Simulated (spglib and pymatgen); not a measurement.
**Sm(AgGe)$_{2}$ structure problem**

Given:

```yaml
crystal:
  lattice:
    - [-2.12094, 2.12094, 5.55176]
    - [2.12094, -2.12094, 5.55176]
    - [2.12094, 2.12094, -5.55176]
  atoms:
    - { symbol: Sm, position: [0.00000, 0.00000, 0.00000] }
    - { symbol: Ag, position: [0.25000, 0.75000, 0.50000] }
    - { symbol: Ag, position: [0.75000, 0.25000, 0.50000] }
    - { symbol: Ge, position: [0.39121, 0.39121, 0.00000] }
    - { symbol: Ge, position: [0.60879, 0.60879, 0.00000] }
```

**Question.** What is the symmetry of this crystal? Give space group, standard cell and sites.

**Answer.** Tetragonal, point group 4/mmm, Pearson symbol tI10; the primitive cell holds 5 atoms. Sites, in one of the equivalent choices of origin:

Space group I4/mmm (No. 139); a = b = 4.2419 Å, c = 11.1035 Å, α = β = γ = 90.00°

```csv
atom,site,symmetry,x,y,z
Sm,2a,4/mmm,0.0000,0.0000,0.0000
Ag,4d,-4m2,0.0000,0.5000,0.2500
Ge,4e,4mm,0.0000,0.0000,0.3912
```

The structure is the DFT-relaxed one (GGA, GGA+U or r2SCAN) of Materials Project entry mp-972680. Worked out with spglib and pymatgen to 0.01 Å.
